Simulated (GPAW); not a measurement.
## Geometry or basis: what sets the conductance of a Fe chain with two Ti atoms in line

Aim: the conductance of a Fe chain with two Ti atoms in line after relaxation, and whether geometry, basis or functional moves it most.

Calculated with GPAW 26.7.0; GPAW LCAO, PAW setups; relaxation of the junction within the symmetry of its start, lead ends held, in the first sound run; inputs show where later runs differ.

## (1) Set-up

The cell holds 14 atoms: 12 Fe and 2 Ti. Its edges and angles: a = 9.000 Å, b = 9.000 Å, c = 31.668 Å, α = 90.0°, β = 90.0°, γ = 90.0°. Regions: left lead, 6 atoms (6 Fe); channel, 2 atoms (2 Ti); right lead, 6 atoms (6 Fe). Vacuum lies along a and b. The structure is stacked along c, and the current runs across the ab planes.

## (2) Relaxing the atoms

Transmission follows bond lengths closely, so the atoms between the held lead ends are relaxed first, within whatever symmetry the start has.

The input, run.py:

```python
import json
from ase import Atoms
from ase.constraints import FixAtoms
from ase.optimize import BFGS
from gpaw import GPAW, FermiDirac

device = Atoms(
    ['Fe', 'Fe', 'Fe', 'Fe', 'Fe', 'Fe', 'Ti', 'Ti', 'Fe', 'Fe', 'Fe', 'Fe', 'Fe', 'Fe'],
    positions=[
        [4.50000, 4.50000, 1.13000],
        [4.50000, 4.50000, 3.39000],
        [4.50000, 4.50000, 5.65000],
        [4.50000, 4.50000, 7.91000],
        [4.50000, 4.50000, 10.17000],
        [4.50000, 4.50000, 12.43000],
        [4.50000, 4.50000, 14.68390],
        [4.50000, 4.50000, 16.98390],
        [4.50000, 4.50000, 19.23780],
        [4.50000, 4.50000, 21.49780],
        [4.50000, 4.50000, 23.75780],
        [4.50000, 4.50000, 26.01780],
        [4.50000, 4.50000, 28.27780],
        [4.50000, 4.50000, 30.53780]],
    cell=[[9.0, 0.0, 0.0], [0.0, 9.0, 0.0], [0.0, 0.0, 31.6678]],
    pbc=True,
    magmoms=[3.0, 3.0, 3.0, 3.0, 3.0, 3.0, 0.0, 0.0, 3.0, 3.0, 3.0, 3.0, 3.0, 3.0])

device.set_constraint(FixAtoms([0, 1, 2, 3, 4, 9, 10, 11, 12, 13]))
device.calc = GPAW(mode='lcao', basis='dzp', xc='PBE', h=0.18,
                   kpts={'size': (1, 1, 3), 'gamma': True},
                   symmetry={'tolerance': 1e-3, 'extra_ids': [1, 1, 1, 1, 1, 0, 0, 0, 0, 1, 1, 1, 1, 1]},
                   occupations=FermiDirac(0.1), maxiter=250,
                   mixer=dict(beta=0.05, nmaxold=8, weight=100.0),
                   convergence=dict(density=0.0001), txt='relax.txt')
path = []
opt = BFGS(device, maxstep=0.15)
opt.attach(lambda: path.append((device.get_potential_energy(), device.positions.tolist(), device.get_forces().tolist())))
relaxed = bool(opt.run(fmax=0.05, steps=50))
json.dump(dict(relaxed=relaxed, path=path, positions=device.positions.tolist(), moments=device.get_magnetic_moments().tolist(),
               forces=device.get_forces(apply_constraint=False).tolist()), open('result.json', 'w'))
```

On the command line:

```sh
$ OMP_NUM_THREADS=1 OPENBLAS_NUM_THREADS=1 python run.py
```

What it wrote:

```text
Step          Energy          fmax
BFGS:    0      -64.129279        1.041739
BFGS:    1      -64.160470        0.992308
BFGS:    2      -64.366971        0.930917
BFGS:    3      -64.633645        3.021134
BFGS:    4      -64.722363        3.881783
BFGS:    5      -64.758572        3.733296
BFGS:    6      -64.787922        3.795698
BFGS:    7      -65.121913        3.407773
BFGS:    8      -65.669894        2.265154
BFGS:    9      -65.942862        0.781604
BFGS:   10      -65.972990        0.166246
BFGS:   11      -65.974208        0.013488
```

Wall time 48 min (1 thread of Arm Neoverse V2, shared host); peak memory 1.8 GiB.

Step by step:

| step | energy less that of the first step (eV) | largest force (eV/Å) |
| --- | --- | --- |
| 1 | 0.0000 | 1.0417 |
| 2 | -0.0347 | 0.9923 |
| 3 | -0.2582 | 0.9309 |
| 4 | -0.5323 | 3.0211 |
| 5 | -0.6382 | 3.8818 |
| 6 | -0.7400 | 3.7333 |
| 7 | -0.7575 | 3.7957 |
| 8 | -1.0704 | 3.4078 |
| 9 | -1.6296 | 2.2652 |
| 10 | -1.9356 | 0.7816 |
| 11 | -1.9879 | 0.1662 |
| 12 | -1.9844 | 0.0135 |

The atoms that moved most (Å):

| atom | dx | dy | dz | length |
| --- | --- | --- | --- | --- |
| Ti7 | 0.000 | 0.000 | -0.336 | 0.336 |
| Ti8 | 0.000 | 0.000 | 0.336 | 0.336 |
| Fe6 | 0.000 | 0.000 | 0.181 | 0.181 |
| Fe9 | 0.000 | 0.000 | -0.181 | 0.181 |

Numbers from this step:

```yaml
sum_of_the_site_moments: 31.24 μB
```

Site moment by atom:

| atom | site moment (μB) |
| --- | --- |
| Fe1 | 3.10 |
| Fe2 | 3.09 |
| Fe3 | 3.10 |
| Fe4 | 3.09 |
| Fe5 | 3.09 |
| Fe6 | 0.41 |
| Ti7 | -0.27 |
| Ti8 | -0.27 |
| Fe9 | 0.41 |
| Fe10 | 3.09 |
| Fe11 | 3.09 |
| Fe12 | 3.10 |
| Fe13 | 3.09 |
| Fe14 | 3.10 |

The relaxation lowered the energy of the cell by 1.98 eV (energies extrapolated to zero smearing; the optimiser's log prints free energies). The largest force left on a free atom is 0.013 eV/Å.

## (3) GPAW, dzp

The script solves lead and junction separately, takes H and S in the orbital basis, and joins semi-infinite leads through their self-energies; the dzp basis is the working standard.

This step: GPAW LCAO, PAW setups; Landauer transmission from Green's functions with principal layers (ASE), zero bias (GPAW 26.7.0).

The input, run.py:

```python
import json
import numpy as np
from ase import Atoms
from ase.transport.calculators import TransportCalculator
from gpaw import GPAW, FermiDirac
from gpaw.lcao.tools import get_lcao_hamiltonian
from scipy.linalg import eigh

# The junction with lead layers at both ends, along the third cell vector
device = Atoms(
    ['Fe', 'Fe', 'Fe', 'Fe', 'Fe', 'Fe', 'Ti', 'Ti', 'Fe', 'Fe', 'Fe', 'Fe', 'Fe', 'Fe'],
    positions=[
        [4.50000, 4.50000, 1.13000],
        [4.50000, 4.50000, 3.39000],
        [4.50000, 4.50000, 5.65000],
        [4.50000, 4.50000, 7.91000],
        [4.50000, 4.50000, 10.17000],
        [4.50000, 4.50000, 12.61060],
        [4.50000, 4.50000, 14.34803],
        [4.50000, 4.50000, 17.31977],
        [4.50000, 4.50000, 19.05720],
        [4.50000, 4.50000, 21.49780],
        [4.50000, 4.50000, 23.75780],
        [4.50000, 4.50000, 26.01780],
        [4.50000, 4.50000, 28.27780],
        [4.50000, 4.50000, 30.53780]],
    cell=[[9.0, 0.0, 0.0], [0.0, 9.0, 0.0], [0.0, 0.0, 31.6678]],
    pbc=True,
    magmoms=[3.0, 3.0, 3.0, 3.0, 3.0, 3.0, 0.0, 0.0, 3.0, 3.0, 3.0, 3.0, 3.0, 3.0])

# One principal layer of the lead: the first 3 atoms of the device
lead = Atoms(
    ['Fe', 'Fe', 'Fe'],
    positions=[
        [4.50000, 4.50000, 1.13000],
        [4.50000, 4.50000, 3.39000],
        [4.50000, 4.50000, 5.65000]],
    cell=[[9.0, 0.0, 0.0], [0.0, 9.0, 0.0], [0.0, 0.0, 6.78]],
    pbc=True,
    magmoms=[3.0, 3.0, 3.0])

settings = dict(mode='lcao', basis='dzp', xc='PBE', h=0.18,
                occupations=FermiDirac(0.1), maxiter=250,
                mixer=dict(beta=0.05, nmaxold=8, weight=100.0),
                convergence=dict(density=0.0001))
energies = np.arange(-2, 2 + 1e-9, 0.025)
eta = 0.0001
n1, n2 = 1, 1
# k and -k transmit alike, so half of the mesh across the current serves
mesh = [(i, j) for i in range(n1) for j in range(n2) if (i, j) <= (-i % n1, -j % n2)]
weights = np.array([1 if (i, j) == (-i % n1, -j % n2) else 2 for i, j in mesh]) / (n1 * n2)

# [... helper functions left out ...]
fermi_lead = ground_state(lead, (1, 1, 17), 'lead.txt')
fermi_device = ground_state(device, (1, 1, 3), 'device.txt')
# [... loop over the mesh left out, but for ...]
        # Shift the lead onto the potential of the device's first layer
        shift = ((H[:, 0, 0] - H0[:, 0, 0]) / S0[0, 0]).real.mean()
# [...]
kT = 8.617333e-5 * 300
bias = [0.1, 0.2, 0.5, 1.0, 1.5, 2.0]
# [... integrals and printing left out ...]
```

What it wrote:

```text
basis functions: device 238, principal layer 45
Fermi level: lead -1.7343 eV, device -1.8043 eV; lead shifted by 0.0042 eV
largest coupling past the next layer 5.77e-05 eV, largest misfit of the first layer 0.131 eV
  E-E_F (eV)   T up        T down      [channel counts left out]
    -2.000    4.0002e-01  7.3624e-01
    -1.975    4.3134e-01  7.5673e-01
    -1.950    4.6582e-01  7.7582e-01
    -1.925    5.0281e-01  7.9370e-01
    -1.900    5.4174e-01  8.1053e-01
    -1.875    5.8204e-01  8.2644e-01
    -1.850    6.2314e-01  8.4154e-01
    -1.825    6.6445e-01  8.5589e-01
    -1.800    7.0537e-01  8.6955e-01
    -1.775    7.4523e-01  8.8253e-01
    -1.750    7.8350e-01  8.9487e-01
    -1.725    8.1956e-01  9.0656e-01
    -1.700    8.5292e-01  9.1760e-01
    -1.675    8.8316e-01  9.2799e-01
    -1.650    9.0997e-01  9.3771e-01
    -1.625    9.3314e-01  9.4674e-01
[...]
1.825    7.3132e-01  2.3755e-01
     1.850    7.3885e-01  2.3608e-01
     1.875    7.4627e-01  2.3643e-01
     1.900    7.5346e-01  2.3888e-01
     1.925    7.6023e-01  2.4647e-01
     1.950    7.6637e-01  2.5972e-01
     1.975    7.7156e-01  2.7885e-01
     2.000    7.7542e-01  3.0578e-01
conductance at 300 K: 0.69579 G0 a cell; thermopower 2.345 uV/K
current from the zero-bias T(E) at 0.1 V: 5.3925 uA
current from the zero-bias T(E) at 0.2 V: 10.796 uA
current from the zero-bias T(E) at 0.5 V: 27.102 uA
current from the zero-bias T(E) at 1.0 V: 54.578 uA
current from the zero-bias T(E) at 1.5 V: 82.59 uA
current from the zero-bias T(E) at 2.0 V: 111.37 uA
```

The job ended after 6.1 min (1 thread; peak memory 1.9 GiB).

Numbers from this step:

- conductance: 0.6958 G₀
- largest coupling past the next principal layer: 5.77e-5 eV
- largest misfit of the first principal layer: 0.1314 eV
- shift that aligns the lead: 0.004212 eV
- basis functions of the junction: 238
- basis functions of a principal layer: 45
- transmission at the Fermi level, spin up: 0.7019
- transmission at the Fermi level, spin down: 0.6889

Each spin. Table of transmission, zone mean by energy, zero at the Fermi level:

| energy (eV) | T, spin up | T, spin down |
| --- | --- | --- |
| -2.000 | 0.400 | 0.736 |
| -1.900 | 0.542 | 0.811 |
| -1.800 | 0.705 | 0.870 |
| -1.700 | 0.853 | 0.918 |
| -1.600 | 0.953 | 0.955 |
| -1.500 | 0.996 | 0.981 |
| -1.450 | 1.000 | 0.990 |
| -1.400 | 0.996 | 0.996 |
| -1.325 | 0.980 | 0.999 |
| -1.300 | 0.974 | 0.999 |
| -1.200 | 0.946 | 0.993 |
| -1.100 | 0.918 | 0.979 |
| -1.000 | 0.893 | 0.961 |
| -0.900 | 0.872 | 0.941 |
| -0.800 | 0.854 | 0.919 |
| -0.700 | 0.837 | 0.897 |
| -0.600 | 0.820 | 0.871 |
| -0.500 | 0.989 | 0.842 |
| -0.400 | 0.786 | 0.810 |
| -0.300 | 0.766 | 0.777 |
| -0.200 | 0.745 | 0.745 |
| -0.100 | 0.724 | 0.716 |
| 0.000 | 0.702 | 0.689 |
| 0.100 | 0.681 | 0.666 |
| 0.200 | 0.660 | 0.647 |
| 0.300 | 0.642 | 0.627 |
| 0.400 | 0.626 | 0.610 |
| 0.500 | 0.612 | 0.595 |
| 0.600 | 0.602 | 0.582 |
| 0.700 | 0.594 | 0.575 |
| 0.800 | 0.590 | 0.572 |
| 0.900 | 0.588 | 0.576 |
| 1.000 | 0.590 | 0.631 |
| 1.100 | 0.595 | 0.604 |
| 1.200 | 0.603 | 0.620 |
| 1.300 | 0.615 | 0.637 |
| 1.400 | 0.629 | 0.650 |
| 1.500 | 0.647 | 0.647 |
| 1.600 | 0.669 | 0.348 |
| 1.700 | 0.695 | 0.271 |
| 1.800 | 0.724 | 0.241 |
| 1.900 | 0.753 | 0.239 |
| 2.000 | 0.775 | 0.306 |

Not self-consistent under bias; the bias window is split evenly. Table of current through one cell, from the zero-bias transmission by bias:

| bias (V) | current through one cell, from the zero-bias transmission (μA) |
| --- | --- |
| 0.100 | 5.39 |
| 0.200 | 10.8 |
| 0.500 | 27.1 |
| 1.000 | 54.6 |
| 1.500 | 82.6 |
| 2.000 | 111 |

Table of transmission of the three most open eigenchannels by energy, zero at the Fermi level:

| energy (eV) | channel 1 up | channel 2 up | channel 3 up | channel 1 down | channel 2 down | channel 3 down |
| --- | --- | --- | --- | --- | --- | --- |
| -2.000 | 0.379 | 0.0165 | 0.00247 | 0.736 | 0 | 0 |
| -1.800 | 0.700 | 0.00419 | 5.5e-4 | 0.870 | 0 | 0 |
| -1.600 | 0.951 | 0.00164 | 8.7e-5 | 0.955 | 0 | 0 |
| -1.400 | 0.995 | 4.8e-4 | 1.2e-6 | 0.996 | 0 | 0 |
| -1.200 | 0.945 | 6.0e-6 | 6.0e-6 | 0.993 | 2.4e-5 | 2.4e-5 |
| -1.000 | 0.893 | 0 | 0 | 0.961 | 3.1e-5 | 3.1e-5 |
| -0.800 | 0.854 | 0 | 0 | 0.919 | 2.1e-4 | 9.2e-6 |
| -0.600 | 0.820 | 0 | 0 | 0.871 | 3.4e-4 | 4.9e-7 |
| -0.400 | 0.786 | 0 | 0 | 0.810 | 4.0e-4 | 3.7e-5 |
| -0.200 | 0.745 | 0 | 0 | 0.745 | 4.5e-4 | 1.3e-4 |
| 0.000 | 0.702 | 0 | 0 | 0.688 | 5.9e-4 | 2.5e-4 |
| 0.200 | 0.660 | 0 | 0 | 0.644 | 0.00101 | 8.7e-4 |
| 0.400 | 0.626 | 0 | 0 | 0.607 | 0.00131 | 6.2e-4 |
| 0.600 | 0.602 | 0 | 0 | 0.578 | 0.00184 | 9.8e-4 |
| 0.800 | 0.590 | 0 | 0 | 0.567 | 0.00234 | 0.00150 |
| 1.000 | 0.590 | 0 | 0 | 0.579 | 0.0246 | 0.0246 |
| 1.200 | 0.603 | 0 | 0 | 0.608 | 0.00443 | 0.00443 |
| 1.400 | 0.629 | 0 | 0 | 0.636 | 0.00516 | 0.00516 |
| 1.600 | 0.669 | 0 | 0 | 0.337 | 0.00557 | 0.00557 |
| 1.800 | 0.724 | 0 | 0 | 0.232 | 0.00433 | 0.00433 |
| 2.000 | 0.775 | 0 | 0 | 0.306 | 1.0e-11 | 1.0e-11 |

Couplings past the next layer reach 5.8e-5 eV, small enough to drop; the matrix elements of the cell's first layer differ from the bulk lead's by up to 0.13 eV. That layer keeps its own values in the calculation, and only beyond it is the lead taken as perfect. The Fermi levels of lead and junction count from different zeros of potential, one for each periodic cell; with both set to zero, the small remaining shift is what aligns them. By hand: G = 0.6958 × 77.48 μS = 53.9 μS, a resistance of 18.5 kΩ; at 0.1 V a linear junction would pass 5.39 μA, and the integral over the bias window gives 5.39 μA.

## (4) GPAW, szp: basis = "szp(dzp)"

The second zeta is dropped, the polarisation orbitals stay.

Changes to run.py since step 3:

```diff
@@ -41,3 +41,3 @@
 
-settings = dict(mode='lcao', basis='dzp', xc='PBE', h=0.18,
+settings = dict(mode='lcao', basis='szp(dzp)', xc='PBE', h=0.18,
                 occupations=FermiDirac(0.1), maxiter=250,
```

What it wrote:

```text
basis functions: device 140, principal layer 27
Fermi level: lead -0.0826 eV, device -0.4380 eV; lead shifted by 0.0278 eV
largest coupling past the next layer 5.85e-05 eV, largest misfit of the first layer 0.098 eV
  E-E_F (eV)   T up        T down      [channel counts left out]
    -2.000    8.8207e-01  9.9882e-01
    -1.975    9.0135e-01  9.9840e-01
    -1.950    9.1837e-01  9.9650e-01
    -1.925    9.3350e-01  9.9320e-01
    -1.900    9.4653e-01  9.8861e-01
    -1.875    9.5791e-01  9.8284e-01
    -1.850    9.6777e-01  9.7603e-01
    -1.825    9.7624e-01  9.6830e-01
    -1.800    9.8341e-01  9.5977e-01
    -1.775    9.8932e-01  9.5058e-01
    -1.750    9.9396e-01  9.4085e-01
    -1.725    9.9729e-01  9.3068e-01
    -1.700    9.9922e-01  9.2020e-01
    -1.675    9.9964e-01  9.0948e-01
    -1.650    9.9848e-01  8.9864e-01
    -1.625    9.9568e-01  8.8774e-01
[...]
1.825    9.9856e-01  2.5311e+00
     1.850    9.9767e-01  2.5591e+00
     1.875    9.9172e-01  2.5876e+00
     1.900    9.8112e-01  2.6052e+00
     1.925    9.6662e-01  2.5207e+00
     1.950    9.4923e-01  2.1963e+00
     1.975    9.3015e-01  1.6322e+00
     2.000    9.1070e-01  1.0703e+00
conductance at 300 K: 0.44488 G0 a cell; thermopower 0.7392 uV/K
current from the zero-bias T(E) at 0.1 V: 3.4517 uA
current from the zero-bias T(E) at 0.2 V: 6.9321 uA
current from the zero-bias T(E) at 0.5 V: 17.82 uA
current from the zero-bias T(E) at 1.0 V: 39.452 uA
current from the zero-bias T(E) at 1.5 V: 63.252 uA
current from the zero-bias T(E) at 2.0 V: 89.414 uA
```

Wall time 3.5 min (1 thread); peak memory 1.9 GiB.

This step gave:

| Item | Value |
| --- | --- |
| conductance | 0.4449 G₀ |
| largest coupling past the next principal layer | 5.85e-5 eV |
| largest misfit of the first principal layer | 0.09805 eV |
| shift that aligns the lead | 0.02775 eV |
| basis functions of the junction | 140 |
| basis functions of a principal layer | 27 |
| transmission at the Fermi level, spin up | 0.4488 |
| transmission at the Fermi level, spin down | 0.4375 |

Each spin. The transmission, zone mean by energy, zero at the Fermi level:

| energy (eV) | T, spin up | T, spin down |
| --- | --- | --- |
| -2.000 | 0.882 | 0.999 |
| -1.800 | 0.983 | 0.960 |
| -1.675 | 1.000 | 0.909 |
| -1.600 | 0.991 | 0.877 |
| -1.400 | 0.945 | 0.797 |
| -1.200 | 0.876 | 0.740 |
| -1.000 | 0.780 | 0.727 |
| -0.800 | 0.683 | 0.727 |
| -0.600 | 0.600 | 0.688 |
| -0.400 | 0.533 | 0.601 |
| -0.200 | 0.483 | 0.483 |
| 0.000 | 0.449 | 0.438 |
| 0.200 | 0.428 | 0.495 |
| 0.375 | 0.419 | 1.14 |
| 0.400 | 0.419 | 0.733 |
| 0.600 | 0.422 | 0.720 |
| 0.800 | 0.440 | 0.796 |
| 1.000 | 0.477 | 0.840 |
| 1.200 | 0.544 | 0.251 |
| 1.400 | 0.658 | 0.354 |
| 1.600 | 0.837 | 0.796 |
| 1.800 | 0.994 | 2.45 |
| 1.825 | 0.999 | 2.53 |
| 1.900 | 0.981 | 2.61 |
| 2.000 | 0.911 | 1.07 |

Not self-consistent under bias; the bias window is split evenly. The current through one cell, from the zero-bias transmission by bias:

| bias (V) | current through one cell, from the zero-bias transmission (μA) |
| --- | --- |
| 0.100 | 3.45 |
| 0.200 | 6.93 |
| 0.500 | 17.8 |
| 1.000 | 39.5 |
| 1.500 | 63.3 |
| 2.000 | 89.4 |

The transmission of the three most open eigenchannels by energy, zero at the Fermi level:

| energy (eV) | channel 1 up | channel 2 up | channel 3 up | channel 1 down | channel 2 down | channel 3 down |
| --- | --- | --- | --- | --- | --- | --- |
| -2.000 | 0.880 | 0.00222 | 2.1e-6 | 0.999 | 0 | 0 |
| -1.800 | 0.982 | 0.00108 | 5.8e-5 | 0.960 | 0 | 0 |
| -1.600 | 0.991 | 5.2e-4 | 1.2e-4 | 0.877 | 0 | 0 |
| -1.400 | 0.945 | 1.6e-4 | 1.6e-4 | 0.797 | 0 | 0 |
| -1.200 | 0.876 | 7.7e-5 | 7.7e-5 | 0.740 | 0 | 0 |
| -1.000 | 0.780 | 0 | 0 | 0.727 | 7.0e-5 | 2.7e-5 |
| -0.800 | 0.683 | 0 | 0 | 0.726 | 2.1e-4 | 1.2e-4 |
| -0.600 | 0.600 | 0 | 0 | 0.688 | 3.4e-4 | 3.4e-4 |
| -0.400 | 0.533 | 0 | 0 | 0.599 | 6.3e-4 | 6.3e-4 |
| -0.200 | 0.483 | 0 | 0 | 0.480 | 0.00127 | 0.00127 |
| 0.000 | 0.449 | 0 | 0 | 0.433 | 0.00205 | 0.00205 |
| 0.200 | 0.428 | 0 | 0 | 0.489 | 0.00142 | 0.00132 |
| 0.400 | 0.419 | 0 | 0 | 0.591 | 0.0704 | 0.0704 |
| 0.600 | 0.422 | 0 | 0 | 0.672 | 0.0234 | 0.0234 |
| 0.800 | 0.440 | 0 | 0 | 0.725 | 0.0345 | 0.0345 |
| 1.000 | 0.477 | 0 | 0 | 0.730 | 0.0547 | 0.0547 |
| 1.200 | 0.544 | 0 | 0 | 0.0842 | 0.0842 | 0.0828 |
| 1.400 | 0.658 | 0 | 0 | 0.151 | 0.151 | 0.0512 |
| 1.600 | 0.837 | 0 | 0 | 0.342 | 0.342 | 0.112 |
| 1.800 | 0.994 | 0 | 0 | 0.996 | 0.725 | 0.725 |
| 2.000 | 0.911 | 0 | 0 | 0.472 | 0.299 | 0.299 |

Site moment by atom:

| atom | site moment (μB) |
| --- | --- |
| Fe1 | 3.19 |
| Fe2 | 3.20 |
| Fe3 | 3.22 |
| Fe4 | 3.19 |
| Fe5 | 3.21 |
| Fe6 | 1.01 |
| Ti7 | -0.59 |
| Ti8 | -0.59 |
| Fe9 | 1.01 |
| Fe10 | 3.21 |
| Fe11 | 3.19 |
| Fe12 | 3.22 |
| Fe13 | 3.20 |
| Fe14 | 3.19 |

The conductance, 0.445 G₀, lies 36 % below that of the dzp run.

## (5) Minimal basis

The minimal basis is the cheapest rung: no second zeta and no polarisation.

Changes to run.py since step 4:

```diff
@@ -41,3 +41,3 @@
 
-settings = dict(mode='lcao', basis='szp(dzp)', xc='PBE', h=0.18,
+settings = dict(mode='lcao', basis='sz(dzp)', xc='PBE', h=0.18,
                 occupations=FermiDirac(0.1), maxiter=250,
```

What it wrote:

```text
basis functions: device 98, principal layer 18
Fermi level: lead 0.2384 eV, device -0.1962 eV; lead shifted by 0.0178 eV
largest coupling past the next layer 5.86e-05 eV, largest misfit of the first layer 0.137 eV
  E-E_F (eV)   T up        T down      [channel counts left out]
    -2.000    9.5688e-01  9.3655e-01
    -1.975    9.6731e-01  9.2178e-01
    -1.950    9.7562e-01  9.0631e-01
[...]
1.975    8.7884e-01  1.8028e+00
     2.000    8.5514e-01  2.0613e+00
conductance at 300 K: 0.41013 G0 a cell; thermopower -3.515 uV/K
current from the zero-bias T(E) at 0.1 V: 3.1834 uA
current from the zero-bias T(E) at 0.2 V: 6.4058 uA
current from the zero-bias T(E) at 0.5 V: 17.611 uA
current from the zero-bias T(E) at 1.0 V: 38.285 uA
current from the zero-bias T(E) at 1.5 V: 63.466 uA
current from the zero-bias T(E) at 2.0 V: 88.114 uA
```

Elapsed: 3.3 min, on 1 thread; peak memory 1.8 GiB.

Numbers from this step:

- conductance: 0.4101 G₀
- largest coupling past the next principal layer: 5.86e-5 eV
- largest misfit of the first principal layer: 0.1373 eV
- shift that aligns the lead: 0.01778 eV
- basis functions of the junction: 98
- basis functions of a principal layer: 18
- transmission at the Fermi level, spin up: 0.4947
- transmission at the Fermi level, spin down: 0.3218

The conductance, 0.410 G₀, lies 41 % below that of the dzp run.

(Continued in part 2 of 2.)

[Logs are printed without paths, hosts, clocks, repeated set-up lines and the standing remarks that a program may print on its own settings, such as how far it seeks lower states.]

[Hosts, paths, dates, database ids (printed as entryN), source tags and the programs' standing remarks are cut or masked in the printed files.]
